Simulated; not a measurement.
**Formation energy of Ti4O7 (P-1) from the elements: levels of theory**

Subject: the formation energy of Ti4O7 (P-1) from the elements. Reaction: 4 Ti (hcp) + 7/2 O2 (gas) → Ti4O7 (P-1). A negative value means that the right-hand side lies lower. The value is per atom of the solid.

Ti4O7 (P-1), 22 atoms in the cell; metallic (partly filled levels) with PBE; spin state with PBE: parallel moments, net moment 1.7 μB a cell. Conventional cell: a = 5.627 Å, b = 6.944 Å, c = 7.171 Å, α = 64.19°, β = 71.07°, γ = 75.10°.

The program with PAW potentials; structures come from PBE relaxations, nuclei static, no net charge. The program runs with its default PAW set. Other levels take these structures, unless marked own geometry. The lattices are those relaxed with PBE, so at other levels the solids can be strained, which adds to the spread. Larger cells are relaxed from a start prepared with the learned potential CHGNet, on a coarser mesh till forces fall under 0.03 eV/Å, which some starts already meet. A dispersion term (D3(BJ), or D4 for r2SCAN) was computed beside these levels and is taken off wherever the name lacks it. The PAW files were made for PBE and serve at the other functionals too. Space groups of crystals are read within 0.01 Å. No search over spin orders was made beyond those shown. Where moments are parallel, another order may lie lower. The state moves with the level: Ti4O7 (P-1) has a net moment of 1.5 μB with PBEsol and 1.7 μB with PBE. The state moves with the level: Ti4O7 (P-1) has a net moment of 1.9 μB with RPBE and 1.7 μB with PBE. The state moves with the level: Ti4O7 (P-1) has a net moment of 3.9 μB with r2SCAN+D4 and 1.7 μB with PBE. The state moves with the level: Ti4O7 (P-1) has a net moment of 3.9 μB with r2SCAN (own geometry) and 1.7 μB with PBE.

```json
[
 {"Method": "PBE", "value (eV/atom)": "-2.97"},
 {"Method": "PBE+D3(BJ)", "value (eV/atom)": "-3.02"},
 {"Method": "PBEsol", "value (eV/atom)": "-3.07"},
 {"Method": "RPBE", "value (eV/atom)": "___"},
 {"Method": "r2SCAN+D4", "value (eV/atom)": "-3.32"},
 {"Method": "r2SCAN (own geometry)", "value (eV/atom)": "-3.27"}
]
```

Problem. Some entries are withheld; supply them.

Solution. 
- RPBE, value (eV/atom): -2.79

The levels shown span 0.53 eV/atom, from r2SCAN+D4 (-3.32) to RPBE (-2.79).

Rough cost of one single point on Ti4O7 (P-1), against PBEsol's on the same shared machine and with each level's own mesh and cutoff: r2SCAN about 3 times.
